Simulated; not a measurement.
## Sensitivity of a calculation on Rb3TlF6 (P1, 10 atoms in the cell) to its settings

```yaml
crystal:
  lattice:
    - [0.00000, 4.75026, 4.75026]
    - [4.75026, 0.00000, 4.75026]
    - [4.75026, 4.75026, 0.00000]
  atoms:
    - { symbol: Rb, position: [0.74343, 0.74649, 0.76579] }
    - { symbol: Rb, position: [0.25148, 0.24864, 0.25080] }
    - { symbol: Rb, position: [0.50962, 0.49706, 0.49384] }
    - { symbol: Tl, position: [0.00640, 0.00161, 0.98927] }
    - { symbol: F, position: [0.77165, 0.22831, 0.21945] }
    - { symbol: F, position: [0.22517, 0.76717, 0.77958] }
    - { symbol: F, position: [0.23241, 0.78190, 0.22793] }
    - { symbol: F, position: [0.77174, 0.22341, 0.76436] }
    - { symbol: F, position: [0.22417, 0.23284, 0.77816] }
    - { symbol: F, position: [0.76393, 0.77256, 0.23082] }
```

Base run A: PBE0, default PAW files made with PBE, self-consistent single point.

Its settings: basis.ecutwfc = 420 eV; kpoints.mp_grid.grid = 2 2 2; hamiltonian.xc = pbe0; hamiltonian.pseudopotentials = {kind: paw} (the program's default PAW files); scf.occupations.method = fixed.

The starting cell comes from a database of computed structures (which also holds hypothetical and non-ambient phases and stackings), without a prior relaxation at this level. Its atoms were displaced at random from the sites of space group no. 225. Spin-orbit coupling is off. In the base run, forces exceed 1 eV/Å. The program's pressure includes its estimate of the finite-basis (Pulay) stress.

ΔF is the free energy per atom less that of run A. A dash stands where there is no value to compare (another energy zero or no entropy term, no result, no spin, no clean gap, or a mesh too coarse for one). Total energies depend on the potentials, the functional and any Hubbard or dispersion term, so they are compared only between runs that share all of them.

Runs D sample the zone with one or two k-points, far too few for so small a cell.

Run A gave: pressure (GPa) 0.12; largest force (eV/Å) 1.081; gap on the mesh (eV) 6.245; k-points 8; rough core time (s) 200.

Runs:
- B: hamiltonian.xc: pbe0 → pbesol [PBEsol]
- C: hamiltonian.xc: pbe0 → hse06 [HSE06]
- D: kpoints.mp_grid.grid: 2 2 2 → 1 1 1
- E: kpoints.mp_grid.shift: default → 0 0 0.5
- F: scf.convergence.dr2_threshold: default (1e-07 eV) → 1e-05 eV
- G: scf.mixing.algorithm: default (the program chose MSR1) → broyden; scf.mixing.beta: default → 0.5
- H: scf.mixing.preconditioner: default (the program chose none) → kerker; scf.mixing.q_tf: default → 3

Question: What does run B change against A?

Answer: The pressure goes from 0.12 to -0.09 GPa, the largest force moves little (1.081 to 1.074 eV/Å) and the gap on the mesh goes from 6.245 to 3.613 eV.

Question: What does run C change against A?

Answer: The pressure moves little (0.12 to 0.15 GPa), the largest force moves little (1.081 to 1.078 eV/Å) and the gap on the mesh goes from 6.245 to 5.474 eV.

```tsv
run	ΔF (meV/atom)	pressure (GPa)	largest force (eV/Å)	gap on the mesh (eV)	k-points	rough core time (s)
A	0.00	0.12	1.081	6.245	8	200
B	–	-0.09	1.074	3.613	8	6
C	–	0.15	1.078	5.474	8	200
D	83.7	1.50	1.116	6.709	1	10
E	-0.54	0.11	1.081	6.839	4	100
F	0.00	0.12	1.081	6.245	8	200
G	0.00	0.12	1.081	6.245	8	200
H	0.00	0.12	1.081	6.245	8	200
```

Keys are those of the program.
